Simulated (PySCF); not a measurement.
Gas-phase reaction: 2 BHCl₂ → BH₂ + Cl + BCl₃

Method: PySCF energies plus ideal-gas RRHO corrections (1 bar). S°(298 K) at PBE0/def2-TZVP differs from the NASA 1993 table for BH₂ (+14 J/mol/K); whether the harmonic model or the table's entry is off was not settled. † marks an energy on the PBE0/def2-TZVP geometry and frequencies; other levels use their own. MP2 and CCSD(T) freeze the core. 6-31G* has spherical d functions here. Open shells (unrestricted): BH₂ (multiplicity 2), Cl (multiplicity 2, electronic degeneracy 6); the rest are closed-shell singlets. Spin-orbit splitting is ignored; it lowers the true energy and changes the entropy of Cl. B3LYP is the form with VWN-RPA correlation. MP2 isn't extrapolated to the basis-set limit; its ΔH°(298 K) is 529.5 kJ in def2-SVP and 546.0 kJ in def2-TZVPP. CCSD(T) isn't extrapolated to the basis-set limit; its ΔH°(298 K) is 520.3 kJ in def2-SVP and 529.7 kJ in def2-TZVPP. The harmonic model lacks anharmonicity and excited electronic states, which grow with temperature; levels with a mode under 35 cm⁻¹ are left out.

| level | ΔE electronic, kJ | ΔH°(298 K), kJ | ΔS°(298 K), J/K | ΔG°(1200 K), kJ |
|---|---|---|---|---|
| B3LYP/6-31G* | 543 | 530 | 116 | 383 |
| CCSD(T)/def2-SVP† | 534 | 520 | 116 | 374 |
| HF/def2-TZVP† | 421 | 407 | 116 | 261 |
| MP2/def2-TZVPP† | 559 | 546 | 116 | 400 |
| PBE/def2-SVP | 570 | 557 | 116 | 411 |
| PBE0/def2-QZVP† | 552 | 539 | 116 | 393 |
| ωB97M-V/def2-TZVP† | 564 | 551 | 116 | 404 |
ΔH° is lowest at HF/def2-TZVP† and highest at PBE/def2-SVP. No reference value is set beside these.
